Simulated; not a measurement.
Caution, from a PySCF single point (PBE0-D3(BJ)/def2-TZVPD) at this geometry: the highest occupied level lies above zero, so the state may not be bound. This triplet lies 0.25 eV above the relaxed singlet at the level frozen-core CCSD(T)/aug-cc-pVTZ // PBE0-D3(BJ)/def2-TZVPD (unnamed code); other levels give the other order.

A geometry relaxed with PBE0-D3(BJ)/def2-TZVPD in the unnamed code, charge -1, multiplicity 3:

```xyz
6

H     -1.1567    -0.8186    -0.3182
C     -0.4664    -0.0169    -0.0259
H     -0.7807     0.2906     0.9894
H      2.0484     0.1809     0.1486
B      1.0624    -0.4738    -0.1079
H     -0.7069     0.8378    -0.6860
```

Problem. Write the SMILES of this molecule.

Solution. `[BH-]C`
